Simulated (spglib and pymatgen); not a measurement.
Er₂Cr₂C₃ in C2/m

```cif
data_C6Cr4Er4
_chemical_formula_sum 'Er4 Cr4 C6'
_space_group_name_H-M_alt 'C2/m'
_space_group_IT_number 12
_space_group_name_Hall '-C 2y'
_cell_length_a 10.39948
_cell_length_b 3.31171
_cell_length_c 5.48852
_cell_angle_alpha 90.000
_cell_angle_beta 105.918
_cell_angle_gamma 90.000
loop_
_atom_site_label
_atom_site_type_symbol
_atom_site_symmetry_multiplicity
_atom_site_Wyckoff_symbol
_atom_site_fract_x
_atom_site_fract_y
_atom_site_fract_z
_atom_site_occupancy
Er1 Er 4 i 0.39298 0.00000 0.18294 1
Cr1 Cr 4 i 0.15578 0.00000 0.38913 1
C1 C 2 c 0.50000 0.50000 0.50000 1
C2 C 4 i 0.21719 0.50000 0.26716 1
```

Question: How many optical modes are there at Γ, of which symmetry, and which show in IR and Raman spectra?

Answer: Point group 2/m, 7 atoms in the primitive cell, 21 modes. Γ = 6Ag + 3Bg + 4Au + 8Bu. Acoustic: Au + 2Bu. IR active: 3Au + 6Bu. Raman active: 6Ag + 3Bg. Silent: none. (Labels as in phonopy's character tables, standard setting.)

Coordinates from mp-1078190 of the Materials Project (computed, not measured). (spglib and pymatgen; tolerance 0.01 Å.)
